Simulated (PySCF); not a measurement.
Gas-phase reaction: GeF4 + GeO2 ⇌ 2 GeF2 + O2

Computed with PySCF and rigid-rotor harmonic-oscillator thermochemistry at 1 bar. † marks an energy on the PBE0/def2-TZVP geometry and frequencies. MP2 freezes the core. Open shells (unrestricted): O2 (multiplicity 3); the rest are closed-shell singlets. Ge: all electrons, no relativistic terms. GeO2: computed as isolated molecules; such fragments, hydroxides, amides, oligomers or adducts are transient or little studied in the gas. MP2 isn't extrapolated to the basis-set limit; its ΔH°(298 K) is 271.5 kJ in def2-SVP and 321.8 kJ in def2-TZVPP. The harmonic model lacks anharmonicity and excited electronic states, which grow with temperature; levels with a mode under 35 cm⁻¹ are left out.

```json
[
 {"level": "M06-2X/def2-TZVP†", "ΔE electronic, kJ": "236", "ΔH°(298 K), kJ": "228", "ΔS°(298 K), J/K": "199", "ΔG°(800 K), kJ": "71"},
 {"level": "MP2/def2-SVP†", "ΔE electronic, kJ": "279", "ΔH°(298 K), kJ": "271", "ΔS°(298 K), J/K": "199", "ΔG°(800 K), kJ": "115"},
 {"level": "PBE0/def2-QZVP†", "ΔE electronic, kJ": "186", "ΔH°(298 K), kJ": "178", "ΔS°(298 K), J/K": "199", "ΔG°(800 K), kJ": "22"},
 {"level": "LDA/def2-TZVP†", "ΔE electronic, kJ": "239", "ΔH°(298 K), kJ": "231", "ΔS°(298 K), J/K": "199", "ΔG°(800 K), kJ": "74"},
 {"level": "ωB97M-V/def2-TZVP†", "ΔE electronic, kJ": "179", "ΔH°(298 K), kJ": "171", "ΔS°(298 K), J/K": "199", "ΔG°(800 K), kJ": "14"}
]
```
ΔH° is lowest at ωB97M-V/def2-TZVP† and highest at MP2/def2-SVP†. No reference value is set beside these.
